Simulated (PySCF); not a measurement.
Gas-phase reaction: 2 GaH₃ + 3 F₂ ⇌ 2 GaF₃ + 6 H

Method: PySCF energies plus ideal-gas RRHO corrections (1 bar). † marks an energy on the PBE0/def2-TZVP geometry and frequencies. CCSD(T) freezes the core. Open shells (unrestricted): H (multiplicity 2); the rest are closed-shell singlets. B3LYP is the form with VWN-RPA correlation. Ga: all electrons, no relativistic terms. GaH₃: computed as isolated molecules; such fragments, hydroxides, amides, oligomers or adducts are transient or little studied in the gas. CCSD(T) isn't extrapolated to the basis-set limit.

CCSD(T)/def2-TZVPP† gives ΔH°(298 K) = -759 kJ.

Q: What do M06-2X/def2-TZVP†, CCSD(T)/def2-SVP†, B3LYP/def2-TZVP† give?

A: M06-2X/def2-TZVP†: -870 kJ; CCSD(T)/def2-SVP†: -792 kJ; B3LYP/def2-TZVP†: -688 kJ. For scale, ΔH°(298 K) is -759 kJ at this level, -725 kJ at ωB97M-V/def2-TZVP†, and runs from -1186 to -363 kJ over the 20 levels computed.
